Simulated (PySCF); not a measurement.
Gas-phase reaction: 2 TiCl3OH + ClO + HO2 → 2 TiOCl2 + 3 HOCl

Computed with PySCF and rigid-rotor harmonic-oscillator thermochemistry at 1 bar. S°(298 K) at PBE0/def2-TZVP differs from the NASA 1993 table for TiOCl2 (+10 J/mol/K); whether the harmonic model or the table's entry is off was not settled. † marks an energy on the PBE0/def2-TZVP geometry and frequencies; other levels use their own. Open shells (unrestricted): ClO (multiplicity 2, electronic degeneracy 4), HO2 (multiplicity 2); the rest are closed-shell singlets. Spin-orbit splitting is ignored; it lowers the true energy and changes the entropy of ClO. B3LYP is the form with VWN-RPA correlation. TiCl3OH: computed as isolated molecules; such fragments, hydroxides, amides, oligomers or adducts are transient or little studied in the gas. The harmonic model lacks anharmonicity and excited electronic states, which grow with temperature; levels with a mode under 35 cm⁻¹ are left out. Soft modes under 120 cm⁻¹ make the harmonic entropy rough for TiCl3OH, TiOCl2. Warning, point group unlike the PBE0 one: TiOCl2 (PBE/def2-SVP).

ΔH° and ΔS° at 298 K: B3LYP/def2-TZVP† 316 kJ, 144 J/K; BLYP/def2-TZVP† 301 kJ, 144 J/K; PBE/def2-SVP 337 kJ, 156 J/K; PBE/def2-TZVP† 308 kJ, 144 J/K; PBE0/def2-QZVP† 317 kJ, 144 J/K.

Problem. With the heat capacities included, give log10 K (1 bar) at 500, 600, 800, 1600, 2000 K from B3LYP/def2-TZVP†, BLYP/def2-TZVP†, PBE/def2-SVP, PBE/def2-TZVP†, PBE0/def2-QZVP†.

Solution. 
| T (K) | B3LYP/def2-TZVP† | BLYP/def2-TZVP† | PBE/def2-SVP | PBE/def2-TZVP† | PBE0/def2-QZVP† |
|---|---|---|---|---|---|
| 500 | -25.6 | -24.2 | -27.2 | -24.8 | -25.8 |
| 600 | -20.3 | -19.0 | -21.5 | -19.6 | -20.4 |
| 800 | -13.7 | -12.7 | -14.4 | -13.2 | -13.7 |
| 1600 | -4.1 | -3.6 | -4.1 | -3.8 | -4.1 |
| 2000 | -2.3 | -1.9 | -2.1 | -2.1 | -2.3 |
